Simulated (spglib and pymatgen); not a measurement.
```yaml
crystal:
  lattice:
    - [4.45155, 0.00000, 0.00000]
    - [-2.22577, 3.85516, 0.00000]
    - [0.00000, 0.00000, 10.17580]
  atoms:
    - { symbol: Na, position: [0.00000, 0.00000, 0.00000] }
    - { symbol: Na, position: [0.00000, 0.00000, 0.50000] }
    - { symbol: Na, position: [0.33333, 0.66667, 0.25000] }
    - { symbol: Na, position: [0.66667, 0.33333, 0.75000] }
    - { symbol: S, position: [0.33333, 0.66667, 0.64419] }
    - { symbol: S, position: [0.66667, 0.33333, 0.35581] }
    - { symbol: S, position: [0.66667, 0.33333, 0.14419] }
    - { symbol: S, position: [0.33333, 0.66667, 0.85581] }
```

### Question
Compute the reciprocal basis b1, b2, b3 (a_i·b_j = 2π δ_ij).

### Answer
rows in 1/Å:
```
1.4115  0.8149  0.0000
0.0000  1.6298  0.0000
0.0000  0.0000  0.6175
```

Zone volume 1.420 Å⁻³.

### Question
Reduce the Γ-centred 6×6×4 Monkhorst–Pack mesh by symmetry and time reversal: how many points are left?

### Answer
21 of 144.

### Question
Which high-symmetry points and path would a band plot use?

### Answer
This is not unique; one that fits is the path of Hinuma et al. (seekpath, lattice type hP2): Γ–M, M–K, K–Γ, Γ–A, A–L, L–H, H–A, L–M, H–K.

```json
[
 {"point": "Γ", "k1": "0.0000", "k2": "0.0000", "k3": "0.0000"},
 {"point": "M", "k1": "0.5000", "k2": "0.0000", "k3": "0.0000"},
 {"point": "K", "k1": "0.3333", "k2": "0.3333", "k3": "0.0000"},
 {"point": "A", "k1": "0.0000", "k2": "0.0000", "k3": "0.5000"},
 {"point": "L", "k1": "0.5000", "k2": "0.0000", "k3": "0.5000"},
 {"point": "H", "k1": "0.3333", "k2": "0.3333", "k3": "0.5000"}
]
```

Structure: Materials Project mp-2400, relaxed with DFT. Analysis: spglib and pymatgen, 0.01 Å.
